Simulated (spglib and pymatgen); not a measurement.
```cif
data_Ir3V
_chemical_formula_sum 'V1 Ir3'
_space_group_name_H-M_alt 'Pm-3m'
_space_group_IT_number 221
_space_group_name_Hall '-P 4 2 3'
_cell_length_a 3.81682
_cell_length_b 3.81682
_cell_length_c 3.81682
_cell_angle_alpha 90.000
_cell_angle_beta 90.000
_cell_angle_gamma 90.000
loop_
_atom_site_label
_atom_site_type_symbol
_atom_site_symmetry_multiplicity
_atom_site_Wyckoff_symbol
_atom_site_fract_x
_atom_site_fract_y
_atom_site_fract_z
_atom_site_occupancy
V1 V 1 a 0.00000 0.00000 0.00000 1
Ir1 Ir 3 c 0.00000 0.50000 0.50000 1
```

**Question.** Decompose the zone-centre vibrations into irreducible representations and say which are IR or Raman active.

**Answer.** Point group m-3m, 4 atoms in the primitive cell, 12 modes. Γ = 3T1u + T2u. Acoustic: T1u. IR active: 2T1u. Raman active: none. Silent: T2u. (Labels as in phonopy's character tables, standard setting.)

The structure is the DFT-relaxed one (GGA, GGA+U or r2SCAN) of Materials Project entry mp-1082. Analysis: spglib and pymatgen, 0.01 Å.
